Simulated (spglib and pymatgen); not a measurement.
Er$_{2}$Mn$_{2}$O$_{7}$: cubic, a = 9.8311 Å, b = 9.8311 Å, c = 9.8311 Å, α = 90.00°, β = 90.00°, γ = 90.00°.

Question: Give the spacings of the planes (3 1 -1) and (-2 3 2) and the angle between them.

Answer: d(3 1 -1) = 2.964 Å, d(-2 3 2) = 2.384 Å, angle between normals 111.4°; both lie in the zone [5 -4 11].

Question: Compute d for (012) and (023) and their interplanar angle.

Answer: d(012) = 4.397 Å, d(023) = 2.727 Å, angle between normals 7.1°; both lie in the zone [-1 0 0].

Question: Compute d for (1 1 -1) and (231) and their interplanar angle.

Answer: d(1 1 -1) = 5.676 Å, d(231) = 2.627 Å, angle between normals 51.9°; both lie in the zone [4 -3 1].

Structure: Materials Project mp-19256, relaxed with DFT. By spglib and pymatgen, symprec 0.01 Å.
